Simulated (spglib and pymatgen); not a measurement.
Space group Pnnm (No. 58); a = 6.8772 Å, b = 9.4888 Å, c = 5.5979 Å, α = β = γ = 90.00°

```
atom  site  symmetry       x       y       z
----  ----  --------  ------  ------  ------
K       4g       ..m  0.2329  0.1679  0.5000
K       2d     ..2/m  0.5000  0.0000  0.0000
Tb      2a     ..2/m  0.0000  0.0000  0.0000
B       4g       ..m  0.2626  0.3339  0.0000
O       8h         1  0.2986  0.4034  0.2158
O       4g       ..m  0.1934  0.1960  0.0000
```

Question: Generate every atomic position in the conventional cell.

Answer: 24 atoms, in fractional coordinates:

```tsv
atom	x	y	z
K	0.2329	0.1679	0.5000
K	0.2671	0.6679	0.0000
K	0.7329	0.3321	0.0000
K	0.7671	0.8321	0.5000
K	0.0000	0.5000	0.5000
K	0.5000	0.0000	0.0000
Tb	0.0000	0.0000	0.0000
Tb	0.5000	0.5000	0.5000
B	0.2374	0.8339	0.5000
B	0.2626	0.3339	0.0000
B	0.7374	0.6661	0.0000
B	0.7626	0.1661	0.5000
O	0.2014	0.9034	0.2842
O	0.2014	0.9034	0.7158
O	0.2986	0.4034	0.2158
O	0.2986	0.4034	0.7842
O	0.7014	0.5966	0.2158
O	0.7014	0.5966	0.7842
O	0.7986	0.0966	0.2842
O	0.7986	0.0966	0.7158
O	0.1934	0.1960	0.0000
O	0.3066	0.6960	0.5000
O	0.6934	0.3040	0.5000
O	0.8066	0.8040	0.0000
```

Structure: Materials Project mp-1211631, relaxed with DFT. Worked out with spglib and pymatgen to 0.01 Å.
